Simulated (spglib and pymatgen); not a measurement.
A powder of MgGeP₂ is tetragonal.

Simulated powder pattern, Cu Kα, λ = 1.54184 Å (kinematic, ideal powder, no thermal factors, no anomalous dispersion; the 18 strongest lines at most, above 1 %, up to 2θ = 90°):

| 2θ (°) | I/Imax (%) |
|---|---|
| 17.52 | 36 |
| 27.60 | 100 |
| 29.61 | 5.0 |
| 31.06 | 4.4 |
| 35.88 | 6.9 |
| 43.44 | 7.3 |
| 44.49 | 23 |
| 46.52 | 42 |
| 53.16 | 29 |
| 56.11 | 3.4 |
| 56.69 | 12 |
| 58.43 | 4.6 |
| 64.75 | 7.0 |
| 71.77 | 5.6 |
| 74.78 | 10 |
| 83.41 | 13 |
| 87.75 | 6.4 |
| 88.50 | 6.3 |

### Question
Assign Miller indices and find the cell.

### Answer
Centring I, a = b = 5.759 Å, c = 10.624 Å, α = β = γ = 90.00°. Lines: 17.52° (101), 27.60° (112), 29.61° (103), 31.06° (200), 35.88° (211), 43.44° (213), 44.49° (220), 46.52° (204), 53.16° (312), 56.11° (215), 56.69° (116), 58.43° (321), 64.75° (400), 71.77° (332), 74.78° (316), 83.41° (424), 87.75° (228), 88.50° (512). The structure behind the pattern has space group I-42d (No. 122); the lines alone need not fix it.

Coordinates from mp-34903 of the Materials Project (computed, not measured). By spglib and pymatgen, symprec 0.01 Å.
